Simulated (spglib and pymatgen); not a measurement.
# BaPb$_{3}$O$_{4}$: one structure

Space group P-62c (No. 190); a = 7.8860 Å, b = 7.8860 Å, c = 6.2597 Å, α = 90.00°, β = 90.00°, γ = 120.00°

```tsv
atom	site	symmetry	x	y	z
Ba	2d	-6..	0.6667	0.3333	0.2500
Pb	6h	m..	0.1665	0.3448	0.2500
O	2c	-6..	0.3333	0.6667	0.2500
O	6g	.2.	0.0000	0.3935	0.0000
```

Problem. Treat the ions as point charges Ba +2, Pb +2, O -2: what are the Madelung potentials and the lattice sum per formula unit?

Solution. Ewald energy -145.35 eV per BaPb3O4 (-14024 kJ/mol). Potentials: Ba (2d) -19.57 V, Pb (6h) -20.08 V, O (2c) 14.60 V, O (6g) 16.98 V (zero of potential: the cell average). This is the point-charge term alone, without repulsion, polarisation or covalency.

Coordinates from mp-1214389 of the Materials Project (computed, not measured). (spglib and pymatgen; tolerance 0.01 Å.)
